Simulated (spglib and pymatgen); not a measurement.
Data:

```xyz
6
Lattice="5.3798 0.0000 0.0000 -2.6899 4.6591 0.0000 0.0000 0.0000 3.1417" Properties=species:S:1:pos:R:3 pbc="T T T"
Tb     0.0000     0.0000     1.5709
B      0.0000     3.1061     1.5709
B      2.6899     1.5530     1.5709
Rh    -1.3450     2.3295     0.0000
Rh     2.6899     0.0000     0.0000
Rh     1.3450     2.3295     0.0000
```

**Question.** Reduce this cell to its standard setting and name the space group.

**Answer.** Hexagonal, point group 6/mmm, Pearson symbol hP6; the primitive cell holds 6 atoms. Sites, in one of the equivalent choices of origin:

Space group P6/mmm (No. 191); a = 5.380 Å, b = 5.380 Å, c = 3.142 Å, α = 90.00°, β = 90.00°, γ = 120.00°

```json
[
 {"atom": "Tb", "site": "1b", "symmetry": "6/mmm", "x": "0.0000", "y": "0.0000", "z": "0.5000"},
 {"atom": "B", "site": "2d", "symmetry": "-6m2", "x": "0.3333", "y": "0.6667", "z": "0.5000"},
 {"atom": "Rh", "site": "3f", "symmetry": "mmm", "x": "0.0000", "y": "0.5000", "z": "0.0000"}
]
```

Coordinates from mp-1072051 of the Materials Project (computed, not measured). Worked out with spglib and pymatgen to 0.01 Å.
